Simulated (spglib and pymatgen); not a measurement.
Film: Pr3Ni, Pnma (No. 62), a = 7.0415 Å, b = 10.0718 Å, c = 6.6151 Å, α = β = γ = 90.00°.

Substrate: InP, F-43m (No. 216), a = b = c = 5.9039 Å, α = β = γ = 90.00°; face (110).

Problem. Find a small coincidence cell for low-index faces of Pr3Ni on InP (110), and its misfit.

Solution. One answer among several that fit: lattice matching after Zur and McGill, cells up to 250 Å², about 3 % in length and 1 % in angle, strain as put on the film; geometry alone, chemistry at the interface ignored.

| film face | film meshes | substrate meshes | area (Å²) | side 1 (Å) | side 2 (Å) | angle (°) | strain 1 (%) | strain 2 (%) |
|---|---|---|---|---|---|---|---|---|
| (100) | none | – | – | – | – | – | – | – |
| (010) | 3 | 6 | 147.9 | 7.23 | 20.45 | 90.0 | +2.7 | +3.1 |
| (001) | 1 | 3 | 73.9 | 7.23 | 10.23 | 90.0 | +2.7 | +1.5 |
| (110) | none | – | – | – | – | – | – | – |

InP: Coordinates from mp-20351 of the Materials Project (computed, not measured).

Structure: Materials Project mp-1106122, relaxed with DFT. (spglib and pymatgen; tolerance 0.01 Å.)
